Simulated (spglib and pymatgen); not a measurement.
Space group P-3 (No. 147); a = b = 5.5417 Å, c = 7.5769 Å, α = β = 90.00°, γ = 120.00°

```json
[
 {"atom": "Rb", "site": "1b", "symmetry": "-3..", "x": "0.0000", "y": "0.0000", "z": "0.5000"},
 {"atom": "V", "site": "2d", "symmetry": "3..", "x": "0.3333", "y": "0.6667", "z": "0.2295"},
 {"atom": "Fe", "site": "1a", "symmetry": "-3..", "x": "0.0000", "y": "0.0000", "z": "0.0000"},
 {"atom": "Ag", "site": "2d", "symmetry": "3..", "x": "0.6667", "y": "0.3333", "z": "0.2340"},
 {"atom": "O", "site": "2d", "symmetry": "3..", "x": "0.3333", "y": "0.6667", "z": "0.4526"},
 {"atom": "O", "site": "6g", "symmetry": "1", "x": "0.0765", "y": "0.3300", "z": "0.1567"}
]
```

Q: Describe the stacking of atomic layers parallel to (110) and the surface mesh of an ideal cut.

A: Surface mesh 7.577 Å × 9.599 Å, angle 90.0°, area 72.73 Å². The stacking repeats (up to a lateral shift) every 2.771 Å. Layers (atoms within 0.1 Å grouped), per mesh:

```csv
layer,height (Å),atoms,formal charge,gap to next (Å)
1,0.01,O2,-4,0.49
2,0.50,O2,-4,0.65
3,1.15,O,-2,0.49
4,1.64,Fe Rb V2 Ag2 O2,+12,0.49
5,2.13,O,-2,0.65
```

With formal charges Rb +1, V +5, Fe +3, Ag +1, O -2: the layers are charged, but a repeat unit that starts at layer 2 has no dipole, Tasker type II (non-polar for that cut).

Structure: Materials Project mp-1103452, relaxed with DFT. (spglib and pymatgen; tolerance 0.01 Å.)
